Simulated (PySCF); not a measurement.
Gas-phase reaction: 2 SnH3F + H2O2 = SnH2F2 + 2 H2 + Sn(OH)2

Method: PySCF energies plus ideal-gas RRHO corrections (1 bar). † marks an energy on the PBE0/def2-TZVP geometry and frequencies; other levels use their own. All species are closed-shell singlets. Sn: scalar-relativistic def2 core potential, no spin-orbit coupling. SnH3F, SnH2F2, Sn(OH)2: computed as isolated molecules; such fragments, hydroxides, amides, oligomers or adducts are transient or little studied in the gas.

PBE/def2-SVP gives ΔH°(298 K) = -362 kJ.

Question: What do ωB97M-V/def2-TZVP†, ωB97X-V/def2-TZVP†, PBE/def2-TZVP† give?

Answer: ωB97M-V/def2-TZVP†: -395 kJ; ωB97X-V/def2-TZVP†: -383 kJ; PBE/def2-TZVP†: -399 kJ. For scale, ΔH°(298 K) is -362 kJ at this level, -395 kJ at ωB97M-V/def2-TZVP†, and runs from -440 to -339 kJ over the 18 levels computed († marks an energy on the PBE0/def2-TZVP geometry).
